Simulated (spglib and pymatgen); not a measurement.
A powder of Li$_{5}$Ni$_{9}$As$_{7}$ is hexagonal.

Simulated powder pattern, Cu Kα1, λ = 1.54056 Å (kinematic, ideal powder, no thermal factors, no anomalous dispersion; the 18 strongest lines at most, above 1 %, up to 2θ = 90°):

```tsv
2θ (°)	I/Imax (%)
19.07	60
22.05	35
23.64	16
26.13	65
29.31	52
38.00	86
45.85	20
47.29	100
48.36	45
49.28	17
51.43	51
51.99	48
55.35	26
57.56	15
73.72	32
84.05	19
88.87	13
89.59	15
```

**Question.** What lattice and cell parameters give these lines?

**Answer.** Centring P, a = b = 9.3000 Å, c = 3.7611 Å, α = β = 90.00°, γ = 120.00°. Lines: 19.07° (1 1 -2 0), 22.05° (2 0 -2 0), 23.64° (0001), 26.13° (1 0 -1 1), 29.31° (2 1 -3 0)+(1 2 -3 0), 38.00° (2 1 -3 1)+(1 2 -3 1), 45.85° (2 2 -4 1), 47.29° (1 3 -4 1)+(3 1 -4 1), 48.36° (0002), 49.28° (3 2 -5 0)+(2 3 -5 0), 51.43° (4 0 -4 1), 51.99° (1 4 -5 0)+(4 1 -5 0), 55.35° (2 3 -5 1)+(3 2 -5 1), 57.56° (2 1 -3 2)+(1 2 -3 2), 73.72° (1 4 -5 2)+(4 1 -5 2), 84.05° (3 5 -8 0)+(7 0 -7 0), 88.87° (5 3 -8 1)+(3 5 -8 1), 89.59° (1 3 -4 3)+(3 1 -4 3). The structure behind the pattern has space group P-6 (No. 174); the lines alone need not fix it.

The structure is the DFT-relaxed one (GGA, GGA+U or r2SCAN) of Materials Project entry mp-1211146. (spglib and pymatgen; tolerance 0.01 Å.)
